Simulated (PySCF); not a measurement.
Gas-phase reaction: borazine + 3 H₂BNH₂ = 6 BH₃ + 3 N₂

Energies from PySCF (xtb for GFN2), thermal terms from the rigid-rotor harmonic-oscillator model, ideal gas at 1 bar. † marks an energy on the PBE0/def2-TZVP geometry and frequencies; other levels use their own. 6-31G* has spherical d functions here. All species are closed-shell singlets. B3LYP is the form with VWN-RPA correlation. H₂BNH₂: computed as isolated molecules; such fragments, hydroxides, amides, oligomers or adducts are transient or little studied in the gas. The harmonic model lacks anharmonicity and excited electronic states, which grow with temperature; levels with a mode under 35 cm⁻¹ are left out.

ΔH° and ΔS° at 298 K: B3LYP/6-31G* 1300 kJ, 732 J/K; GFN2-xTB 1547 kJ, 728 J/K; HF/def2-TZVP† 1079 kJ, 732 J/K; M06-2X/def2-TZVP† 1390 kJ, 732 J/K.

Question: With the heat capacities included, give log10 K (1 bar) at 1000, 1400, 1600, 1800, 2000 K from B3LYP/6-31G*, GFN2-xTB, HF/def2-TZVP†, M06-2X/def2-TZVP†.

Answer: 
```json
[
 {"T (K)": "1000", "B3LYP/6-31G*": "-29.2", "GFN2-xTB": "-42.4", "HF/def2-TZVP†": "-17.7", "M06-2X/def2-TZVP†": "-33.9"},
 {"T (K)": "1400", "B3LYP/6-31G*": "-10.0", "GFN2-xTB": "-19.5", "HF/def2-TZVP†": "-1.7", "M06-2X/def2-TZVP†": "-13.3"},
 {"T (K)": "1600", "B3LYP/6-31G*": "-4.1", "GFN2-xTB": "-12.5", "HF/def2-TZVP†": "3.2", "M06-2X/def2-TZVP†": "-7.0"},
 {"T (K)": "1800", "B3LYP/6-31G*": "0.5", "GFN2-xTB": "-7.0", "HF/def2-TZVP†": "7.0", "M06-2X/def2-TZVP†": "-2.1"},
 {"T (K)": "2000", "B3LYP/6-31G*": "4.1", "GFN2-xTB": "-2.7", "HF/def2-TZVP†": "10.0", "M06-2X/def2-TZVP†": "1.8"}
]
```
